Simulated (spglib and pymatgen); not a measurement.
Simulated powder pattern, Cu Kα1, λ = 1.54056 Å (kinematic, ideal powder, no thermal factors, no anomalous dispersion; the 14 strongest lines at most, above 1 %, up to 2θ = 90°):

```csv
2θ (°),I/Imax (%)
12.64,22
20.36,47
20.96,24
23.57,20
25.45,80
28.16,80
30.14,100
31.79,60
32.10,41
36.92,31
47.94,20
55.19,18
58.87,19
62.14,21
```

### Question
Pick the candidate that matches the pattern.
A) NaSc(SeO3)2, Pnma (No. 62), a = 13.0305 Å, b = 5.5720 Å, c = 8.2911 Å, α = β = γ = 90.00°
B) Na3Sc2(BO3)3, R-3c, hexagonal axes (No. 167), a = b = 8.6931 Å, c = 20.1005 Å, α = β = 90.00°, γ = 120.00°
C) Na3Sc2(PO4)3, Cc (No. 9), a = 15.3562 Å, b = 8.9040 Å, c = 9.0793 Å, α = γ = 90.00°, β = 123.44°
D) NaGa(SeO3)2, Pnma (No. 62), a = 12.6942 Å, b = 5.4030 Å, c = 7.9640 Å, α = β = γ = 90.00°

### Answer
A, NaSc(SeO3)2, Pnma (No. 62), a = 13.0305 Å, b = 5.5720 Å, c = 8.2911 Å, α = β = γ = 90.00°

Other candidates: NaGa(SeO3)2, DFT-relaxed, Materials Project mp-1202879; Na3Sc2(BO3)3, DFT-relaxed, Materials Project mp-561018; Na3Sc2(PO4)3, DFT-relaxed, Materials Project mp-16956.

Coordinates from mp-1194561 of the Materials Project (computed, not measured). Analysis: spglib and pymatgen, 0.01 Å.
